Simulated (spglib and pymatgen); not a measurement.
Space group P6₃/mcm (No. 193); a = b = 8.970 Å, c = 6.605 Å, α = β = 90.00°, γ = 120.00°

| atom | site | symmetry | x | y | z |
|---|---|---|---|---|---|
| Tm | 6g | m2m | 0.2358 | 0.2358 | 0.7500 |
| Tm | 4d | 3.2 | 0.3333 | 0.6667 | 0.0000 |
| Ni | 2b | -3.m | 0.0000 | 0.0000 | 0.0000 |
| Pb | 6g | m2m | 0.4001 | 0.4001 | 0.2500 |

Question: How many optical modes are there at Γ, of which symmetry, and which show in IR and Raman spectra?

Answer: Point group 6/mmm, 18 atoms in the primitive cell, 54 modes. Γ = 2A1g + 3A2g + B1g + 2B2g + 3E1g + 5E2g + 4A2u + 4B1u + 2B2u + 6E1u + 4E2u. Acoustic: A2u + E1u. IR active: 3A2u + 5E1u. Raman active: 2A1g + 3E1g + 5E2g. Silent: 3A2g + B1g + 2B2g + 4B1u + 2B2u + 4E2u. (Labels as in phonopy's character tables, standard setting.)

Question: Can this crystal be polar, piezoelectric or chiral, and how many independent tensor components has it?

Answer: 
```
Quantity                                                                               Result
------------------------  -------------------------------------------------------------------
Point group                                                                             6/mmm
Centre of inversion                                                                       yes
Chiral (Sohncke) group                                                                     no
Spontaneous polarisation                                                            forbidden
Dielectric tensor                                       2 independent; non-zero ε11, ε22, ε33
Piezoelectric tensor                                                                 all zero
Elastic tensor            5 independent; non-zero C11, C12, C13, C22, C23, C33, C44, C55, C66
```

(Cartesian frame: a along x, b in the xy plane; Voigt indices.)

Coordinates from mp-640391 of the Materials Project (computed, not measured). (spglib and pymatgen; tolerance 0.01 Å.)
